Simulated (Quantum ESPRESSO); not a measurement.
```
KRb2ScBr6
1.0
    0.00000     5.79819     5.79819
    5.79819     0.00000     5.79819
    5.79819     5.79819     0.00000
K Rb Sc Br
1 2 1 6
Direct
  0.50000   0.50000   0.50000
  0.75000   0.75000   0.75000
  0.25000   0.25000   0.25000
  0.00000   0.00000   0.00000
  0.77064   0.22936   0.22936
  0.22936   0.77064   0.77064
  0.22936   0.77064   0.22936
  0.77064   0.22936   0.77064
  0.22936   0.22936   0.77064
  0.77064   0.77064   0.22936
```
The geometry is a computed Materials Project entry, not a measured one. It is KRb2ScBr6 in Fm-3m; whether this form has been observed was not checked. Stability against distortions was not tested. The run has no spin polarisation.

A lattice sum over point charges, one formal value an element (K +1, Rb +1, Sc +3, Br -1), with no Sternheimer factor, costs far less than a self-consistent run. Taken along the main axis of each site's self-consistent tensor, it gives:

```tsv
site	V along that axis, point charges (a.u.)
Br (atoms 5, 6, 7, 8, 9, 10)	0.041
```

Task: How do the values of PBE PAW (JTH datasets; density from pw.x of a modified build of Quantum ESPRESSO, gradients reconstructed from it by a script) compare?

Result: 
| site | Vzz, PAW (a.u.) | PAW over point charges |
|---|---|---|
| Br | 1.174 | 29 |
  Cores are frozen. Against all-electron runs on small test molecules, this scheme's |Vzz| missed by −5 % on Br.
